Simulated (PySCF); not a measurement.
Gas-phase reaction: 4 InH + C₄H₁₀ (n-butane) → 4 InCH₃ + H₂

Computed with PySCF and rigid-rotor harmonic-oscillator thermochemistry at 1 bar. S°(298 K) at PBE0/def2-TZVP differs from the NASA 1993 table for C₄H₁₀ (n-butane) (-9 J/mol/K); whether the harmonic model or the table's entry is off was not settled. † marks an energy on the PBE0/def2-TZVP geometry and frequencies. MP2 freezes the core. All species are closed-shell singlets. B3LYP is the form with VWN-RPA correlation. In: scalar-relativistic def2 core potential, no spin-orbit coupling. InH, InCH₃: computed as isolated molecules; such fragments, hydroxides, amides, oligomers or adducts are transient or little studied in the gas. MP2 isn't extrapolated to the basis-set limit; its ΔH°(298 K) is -17.8 kJ in def2-SVP and -89.2 kJ in def2-TZVPP. The harmonic model lacks anharmonicity and excited electronic states, which grow with temperature; levels with a mode under 35 cm⁻¹ are left out. Internal rotation in C₄H₁₀ (n-butane) is treated as a harmonic vibration of one conformer, which makes the entropy rough.

| level | ΔE electronic, kJ | ΔH°(298 K), kJ | ΔS°(298 K), J/K | ΔG°(1000 K), kJ |
|---|---|---|---|---|
| B3LYP/def2-TZVP† | -40 | -42 | 37 | -87 |
| BLYP/def2-TZVP† | -56 | -57 | 37 | -102 |
| MP2/def2-TZVPP† | -88 | -89 | 37 | -134 |
| PBE0/def2-SVP† | 1 | 0 | 37 | -45 |
| r2SCAN/def2-TZVP† | -56 | -57 | 37 | -102 |
| LDA/def2-TZVP† | -36 | -37 | 37 | -82 |
| ωB97M-V/def2-TZVP† | -38 | -39 | 37 | -84 |
ΔH° is lowest at MP2/def2-TZVPP† and highest at PBE0/def2-SVP†. No reference value is set beside these.
